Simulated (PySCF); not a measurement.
Gas-phase reaction: 4 AlH₃ + 2 C₃H₅ (allyl) ⇌ 3 AlH(CH₃)₂ + AlH

Energies from PySCF, thermal terms from the rigid-rotor harmonic-oscillator model, ideal gas at 1 bar. S°(298 K) at PBE0/def2-TZVP differs from the NASA 1993 table for C₃H₅ (allyl) (-17 J/mol/K); whether the harmonic model or the table's entry is off was not settled. † marks an energy on the PBE0/def2-TZVP geometry and frequencies; other levels use their own. CCSD(T) freezes the core. 6-31G* has spherical d functions here. Open shells (unrestricted): C₃H₅ (allyl) (multiplicity 2); the rest are closed-shell singlets. B3LYP is the form with VWN-RPA correlation. Methyl groups turn as free rotors in AlH(CH₃)₂. AlH₃, AlH(CH₃)₂: computed as isolated molecules; such fragments, hydroxides, amides, oligomers or adducts are transient or little studied in the gas. CCSD(T) isn't extrapolated to the basis-set limit; its ΔH°(298 K) is -533.9 kJ in def2-SVP and -588.3 kJ in def2-TZVPP. The harmonic model lacks anharmonicity and excited electronic states, which grow with temperature; levels with a mode under 35 cm⁻¹ are left out. Warning, spin contamination: C₃H₅ (allyl) (CCSD(T)/def2-TZVPP†, HF/6-31G*, HF/def2-TZVP†).

```csv
level,"ΔE electronic, kJ","ΔH°(298 K), kJ","ΔS°(298 K), J/K","ΔG°(1000 K), kJ"
B3LYP/6-31G*,-600,-529,-226,-296
BLYP/def2-TZVP†,-575,-508,-224,-280
CCSD(T)/def2-TZVPP†,-656,-588,-224,-360
HF/6-31G*,-431,-352,-230,-115
HF/def2-TZVP†,-425,-358,-224,-129
M06-2X/def2-TZVP†,-722,-654,-224,-426
PBE/def2-TZVP†,-651,-584,-224,-355
LDA/def2-TZVP†,-749,-682,-224,-453
ωB97M-V/def2-TZVP†,-672,-604,-224,-376
ωB97X-V/def2-TZVP†,-647,-580,-224,-352
```
ΔH° is lowest at LDA/def2-TZVP† and highest at HF/6-31G*. No reference value is set beside these.
